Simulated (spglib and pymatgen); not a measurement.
NaHSeO4: triclinic, a = 5.1865 Å, b = 5.7767 Å, c = 6.6877 Å, α = 89.23°, β = 73.63°, γ = 82.81°.

Question: Compute d for (3 -2 1) and (-1 3 2) and their interplanar angle.

Answer: d(3 -2 1) = 1.396 Å, d(-1 3 2) = 1.440 Å, angle between normals 135.0°; both lie in the zone [-1 -1 1].

Question: Give the spacings of the planes (3 2 -1) and (011) and the angle between them.

Answer: d(3 2 -1) = 1.396 Å, d(011) = 4.226 Å, angle between normals 91.0°; both lie in the zone [1 -1 1].

Question: Compute d for (-1 -2 3) and (3 -1 3) and their interplanar angle.

Answer: d(-1 -2 3) = 1.562 Å, d(3 -1 3) = 1.442 Å, angle between normals 74.4°; both lie in the zone [-3 12 7].

Structure: Materials Project mp-1220802, relaxed with DFT. Analysis: spglib and pymatgen, 0.01 Å.
